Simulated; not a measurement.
Species: C3H5O (charge 0, doublet). It need not be the lowest isomer of its formula. 
Coordinates optimised at B3LYP-D3(BJ)/def2-TZVP:
```
C
C 1 1.3061
H 2 1.0850 1 122.61
H 2 1.0932 3 116.11 1 179.73
C 1 1.4707 2 138.10 3 179.65
H 5 1.0918 1 110.62 2 -120.72
H 5 1.1054 6 107.13 1 -117.91
O 5 1.4220 6 105.89 7 -118.34
H 8 0.9639 5 108.16 6 -169.42
```
Charge 0, spin multiplicity 2.

Parts of the frozen-core correlation energy in cc-pwCVTZ (hartree). Frozen orbitals: 4; correlated occupied orbitals by spin: 12 and 11; virtual: 226 and 227. UHF or UKS for open shells. Spin-orbit coupling is left out. No relativistic terms.

| term | value |
|---|---|
| reference (HF) | -191.35621 |
| MP2 opposite-spin | -0.53353 |
| MP2 same-spin | -0.16974 |
| CCSD correlation | -0.74188 |
| (T) | -0.03115 |
| T1 diagnostic | 0.029 |
| largest doubles amplitude | 0.042 |
| <S^2> of the reference | 0.919 |
